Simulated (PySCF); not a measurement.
Gas-phase reaction: CH2CHF + HF → CH3CHF2

Method: PySCF energies plus ideal-gas RRHO corrections (1 bar). † marks an energy on the PBE0/def2-TZVP geometry and frequencies; other levels use their own. CCSD(T) freezes the core. 6-31G* has spherical d functions here. All species are closed-shell singlets. B3LYP is the form with VWN-RPA correlation. CCSD(T) isn't extrapolated to the basis-set limit; its ΔH°(298 K) is -113.8 kJ in def2-SVP and -91.9 kJ in def2-TZVPP. The harmonic model lacks anharmonicity and excited electronic states, which grow with temperature; levels with a mode under 35 cm⁻¹ are left out. Internal rotation in CH3CHF2 is treated as a harmonic vibration of one conformer, which makes the entropy rough.

```csv
level,"ΔE electronic, kJ","ΔH°(298 K), kJ","ΔS°(298 K), J/K","ΔG°(1600 K), kJ"
B3LYP/6-31G*,-166,-152,-145,85
B3LYP/def2-TZVP†,-104,-92,-145,143
CCSD(T)/def2-SVP†,-126,-114,-145,121
PBE/def2-SVP,-148,-136,-145,99
PBE/def2-TZVP†,-113,-101,-145,134
PBE0/def2-SVP†,-152,-140,-145,94
PBE0/def2-TZVP,-123,-111,-145,124
r2SCAN/def2-TZVP†,-124,-112,-145,123
LDA/def2-TZVP†,-150,-138,-145,97
ωB97X-V/def2-TZVP†,-131,-119,-145,116
```
ΔH° is lowest at B3LYP/6-31G* and highest at B3LYP/def2-TZVP†. No reference value is set beside these.
